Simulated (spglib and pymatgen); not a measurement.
```cif
data_Mn4Pd12
_chemical_formula_sum 'Mn4 Pd12'
_space_group_name_H-M_alt 'I4/mmm'
_space_group_IT_number 139
_space_group_name_Hall '-I 4 2'
_cell_length_a 3.92145
_cell_length_b 3.92145
_cell_length_c 15.56483
_cell_angle_alpha 90.000
_cell_angle_beta 90.000
_cell_angle_gamma 90.000
loop_
_atom_site_label
_atom_site_type_symbol
_atom_site_symmetry_multiplicity
_atom_site_Wyckoff_symbol
_atom_site_fract_x
_atom_site_fract_y
_atom_site_fract_z
_atom_site_occupancy
Mn1 Mn 4 e 0.00000 0.00000 0.12374 1
Pd1 Pd 4 e 0.00000 0.00000 0.37457 1
Pd2 Pd 4 c 0.00000 0.50000 0.00000 1
Pd3 Pd 4 d 0.00000 0.50000 0.25000 1
```

Problem. Compute the powder pattern for Co Kα radiation (λ = 1.79026 Å).

Solution. Simulated powder pattern, Co Kα, λ = 1.79026 Å (kinematic, ideal powder, no thermal factors, no anomalous dispersion; the 30 strongest lines at most, above 1 %, up to 2θ = 90°):

| 2θ (°) | d (Å) | I/Imax (%) | hkl |
|---|---|---|---|
| 26.60 | 3.891 | 2.2 | (004) |
| 27.23 | 3.803 | 4.0 | (101) |
| 33.25 | 3.128 | 2.7 | (103) |
| 37.67 | 2.773 | 1.8 | (110) |
| 43.08 | 2.438 | 1.1 | (105) |
| 46.71 | 2.258 | 100 | (114) |
| 54.33 | 1.961 | 32 | (200) |
| 54.78 | 1.946 | 15 | (008) |
| 80.43 | 1.386 | 9.9 | (220) |
| 80.80 | 1.381 | 20 | (208) |

Structure: Materials Project mp-31138, relaxed with DFT. Worked out with spglib and pymatgen to 0.01 Å.
